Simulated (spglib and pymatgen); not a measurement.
# Gd₂Al₆Si₄Pt: one structure

A powder of Gd$_{2}$Al$_{6}$Si$_{4}$Pt is trigonal.

Simulated powder pattern, Ag Kα, λ = 0.560885 Å (kinematic, ideal powder, no thermal factors, no anomalous dispersion; the 18 strongest lines at most, above 1 %, up to 2θ = 30°):

```csv
2θ (°),I/Imax (%)
5.67,52
7.56,13
9.01,39
9.47,32
9.96,100
12.56,29
13.25,13
13.49,59
15.49,65
16.51,25
17.07,29
18.45,20
20.44,24
20.59,18
24.18,18
25.87,19
27.00,13
27.96,13
```

Task: Index the lines and give the lattice centring and cell parameters.

Result: Centring R, a = 4.161 Å, b = 4.161 Å, c = 51.034 Å, α = 90.00°, β = 90.00°, γ = 120.00°. Lines: 5.67° (0009), 7.56° (0 0 0 12), 9.01° (0 1 -1 2), 9.47° (0 1 -1 5), 9.96° (1 0 -1 7), 12.56° (0 1 -1 14), 13.25° (0 0 0 21), 13.49° (1 0 -1 16), 15.49° (1 1 -2 0), 16.51° (1 1 -2 9), 17.07° (0 1 -1 23), 18.45° (0 2 -2 7), 20.44° (1 1 -2 21), 20.59° (0 2 -2 16), 24.18° (2 1 -3 7), 25.87° (2 1 -3 16), 27.00° (3 0 -3 0), 27.96° (1 2 -3 23). The structure behind the pattern has space group R-3m, hexagonal axes (No. 166); the lines alone need not fix it.

The structure is the DFT-relaxed one (GGA, GGA+U or r2SCAN) of Materials Project entry mp-637030. (spglib and pymatgen; tolerance 0.01 Å.)
